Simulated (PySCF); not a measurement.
Homolysis of single bonds, series Al SiH3-H. Isolated molecules, 0 K electronic values unless said otherwise. Strings in code marks are SMILES.

Calculation: PBE-D3(BJ)/def2-TZVP // PBE0-D4/def2-TZVP in PySCF 2.14.0. 

```tsv
species	dipole moment (D)
radical fragment (`[SiH3][Al][SiH3]`)	0.64
whole molecule (`[SiH3][AlH][SiH3]`)	0.29
radical fragment (`[AlH][SiH3]`)	?
whole molecule (`[AlH2][SiH3]`)	0.21
```

Question: Fill in the missing entries.

Answer: 
- radical fragment (`[AlH][SiH3]`), dipole moment (D): 0.47
